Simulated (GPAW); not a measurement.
A self-consistent single point of Li₂S (P1, 3 atoms in the cell) with GPAW.

Method of the run: PBE, GPAW PAW datasets PBE (gpaw-data 1.0.1) (plane waves; GPAW 25.7.0).

The change in words: lattice scaled by 0.98. Reference geometry:
```xyz
3
Lattice="0.0000 2.8600 2.8600 2.8600 0.0000 2.8600 2.8600 2.8600 0.0000" Properties=species:S:1:pos:R:3 pbc="T T T"
Li     1.3577     1.4539     1.3321
Li     4.2561     4.1764     4.2643
S      0.1062     0.0897     0.1237
```

Reference input (self-consistent single point, DFT PBE, plane waves, GPAW PAW datasets PBE (gpaw-data 1.0.1)): mode = pw; ecut = 600 eV; xc = PBE; kpts = 5 5 5; mesh shift (steps) = 0 0 0; occupations.name = fermi-dirac; occupations.width = 0.02 eV; nbands = -8; convergence.forces = 0.001 eV/Å; convergence.bands = -6; symmetry.symmorphic = false; symmetry.tolerance = 0.0005. This run's input differs from it in these lines:

```diff
@@ -5,8 +5,8 @@
 atoms = Atoms(['Li', 'Li', 'S'],
-              cell=[[0.000000, 2.860000, 2.860000],
-                    [2.860000, 0.000000, 2.860000],
-                    [2.860000, 2.860000, 0.000000]],
-              positions=[[1.357711, 1.453864, 1.332085],
-                         [4.256132, 4.176404, 4.264251],
-                         [0.106157, 0.089732, 0.123664]],
+              cell=[[0.000000, 2.802800, 2.802800],
+                    [2.802800, 0.000000, 2.802800],
+                    [2.802800, 2.802800, 0.000000]],
+              positions=[[1.330556, 1.424787, 1.305443],
+                         [4.171009, 4.092876, 4.178966],
+                         [0.104034, 0.087938, 0.121190]],
               pbc=True)
```

Log, with long lists cut:

```
     iter     time        total  log10-change:
                         energy   eigst   dens  force
iter:   1 --:--:--   -11.863008   +0.69
iter:   2 --:--:--   -11.830887   -0.80  -0.93
iter:   3 --:--:--   -11.701041   -1.81  -0.96
iter:   4 --:--:--   -11.699705   -3.41  -1.35
iter:   5 --:--:--   -11.711094   -2.15  -1.35
iter:   6 --:--:--   -11.707220   -3.34  -1.85
iter:   7 --:--:--   -11.707262c  -4.69  -2.44
iter:   8 --:--:--   -11.707246c  -4.82  -2.64
iter:   9 --:--:--   -11.707242c  -6.65  -3.05
iter:  10 --:--:--   -11.707244c  -5.81  -3.14
iter:  11 --:--:--   -11.707244c  -7.52c -3.86
iter:  12 --:--:--   -11.707244c  -8.03c -3.93
iter:  13 --:--:--   -11.707244c  -7.78c -3.99
iter:  14 --:--:--   -11.707244c  -8.95c -4.10c
iter:  15 --:--:--   -11.707244c  -8.06c -4.10c -2.26
iter:  16 --:--:--   -11.707244c  -9.15c -4.52c -2.56
iter:  17 --:--:--   -11.707244c  -9.87c -4.57c -3.25c
Converged after 17 iterations.

Dipole moment: (-3.627180, -3.103037, -4.210316) |e|*Ang

Energy contributions relative to reference atoms: (reference = -11263.195538)

Kinetic:        +17.408455
Potential:      -16.100202
External:        +0.000000
XC:             -13.075490
Entropy (-ST):   -0.000000
Local:           +0.059993
SIC:             +0.000000
--------------------------
Free energy:    -11.707244
Extrapolated:   -11.707244

Showing only first 2 kpts
 Kpt  Band  Eigenvalues  Occupancy
  0     2      1.65645    2.00000
  0     3      1.85577    2.00000
  0     4      6.22133    0.00000
  0     5      8.03725    0.00000

  1     2      1.47074    2.00000
  1     3      1.64509    2.00000
  1     4      7.00412    0.00000
  1     5      8.35790    0.00000

Fermi level: 3.14407

Gap: 3.539 eV
Transition (v -> c):
   [... lines left out ...]
Direct gap: 4.366 eV
Transition at: (s=0, k=0, n=3, [0.00, 0.00, 0.00])
Energy (eV): -11.707244

Forces in eV/Ang:
  0 Li    0.63686    0.40184    0.72846
  1 Li    0.09871    0.47309    0.10513
  2 S    -0.73536   -0.87478   -0.83336

Stress tensor:
    -0.030923    -0.010979    -0.003978
    -0.010979    -0.033598    -0.010521
    -0.003978    -0.010521    -0.029594
Stress (GPa, Voigt): [-4.9545 -5.383  -4.7415 -1.6857 -0.6374 -1.759 ]
```

The run converged in 17 iterations. GPAW prints stress with tension positive. Against the reference run the free energy goes up by 19.6 meV/atom, the pressure goes from 1.89 to 5.03 GPa, the largest force goes from 1.175 to 1.414 eV/Å and the gap on the mesh goes from 3.567 to 3.539 eV.

The starting cell has typed, rounded lattice constants, without a prior relaxation at this level. Its atoms were displaced at random from the sites of space group no. 225. For this run, on top of that: lattice scaled by 0.98. With a pressure of about 5 GPa the cell is away from its equilibrium volume at this level. Forces in this geometry exceed 1 eV/Å.

Cost on one core of a shared machine: roughly 30 s.
